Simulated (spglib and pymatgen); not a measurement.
```cif
data_C2Br2Tb4
_chemical_formula_sum 'Tb4 C2 Br2'
_space_group_name_H-M_alt 'P63/mmc'
_space_group_IT_number 194
_space_group_name_Hall '-P 6c 2c'
_cell_length_a 3.69483
_cell_length_b 3.69483
_cell_length_c 14.12800
_cell_angle_alpha 90.000
_cell_angle_beta 90.000
_cell_angle_gamma 120.000
loop_
_atom_site_label
_atom_site_type_symbol
_atom_site_symmetry_multiplicity
_atom_site_Wyckoff_symbol
_atom_site_fract_x
_atom_site_fract_y
_atom_site_fract_z
_atom_site_occupancy
Tb1 Tb 4 f 0.66667 0.33333 0.09054 1
C1 C 2 a 0.00000 0.00000 0.00000 1
Br1 Br 2 c 0.33333 0.66667 0.25000 1
```

**Question.** Which lines does a powder of this crystal give with Ag Kα radiation (λ = 0.560885 Å)?

**Answer.** Simulated powder pattern, Ag Kα, λ = 0.560885 Å (kinematic, ideal powder, no thermal factors, no anomalous dispersion; the 30 strongest lines at most, above 1 %, up to 2θ = 30°):

```csv
2θ (°),d (Å),I/Imax (%),hkl
4.55,7.064,5.1,(0002)
9.11,3.532,3.4,(0004)
10.06,3.200,24,(1 0 -1 0)
10.31,3.121,7.4,(1 0 -1 1)
12.16,2.647,100,(1 0 -1 3)
13.58,2.371,3.4,(1 0 -1 4)
13.68,2.355,15,(0006)
17.01,1.897,14,(1 0 -1 6)
17.46,1.847,27,(1 1 -2 0)
18.05,1.787,1.1,(1 1 -2 2)
18.91,1.707,4.8,(1 0 -1 7)
19.73,1.637,3.2,(1 1 -2 4)
20.19,1.600,3.9,(2 0 -2 0)
20.32,1.590,1.3,(2 0 -2 1)
21.34,1.515,22,(2 0 -2 3)
22.25,1.453,23,(1 1 -2 6)
22.96,1.409,15,(1 0 -1 9)
24.47,1.323,4.9,(2 0 -2 6)
25.85,1.254,1.9,(2 0 -2 7)
26.82,1.209,3.3,(2 1 -3 0)
26.92,1.205,1.1,(2 1 -3 1)
27.56,1.177,1.8,(0 0 0 12)
27.70,1.171,19,(2 1 -3 3)
28.94,1.122,2.6,(1 1 -2 10)
28.99,1.121,7.4,(2 0 -2 9)
29.41,1.105,1.9,(1 0 -1 12)
```

Structure: Materials Project mp-1025498, relaxed with DFT. (spglib and pymatgen; tolerance 0.01 Å.)
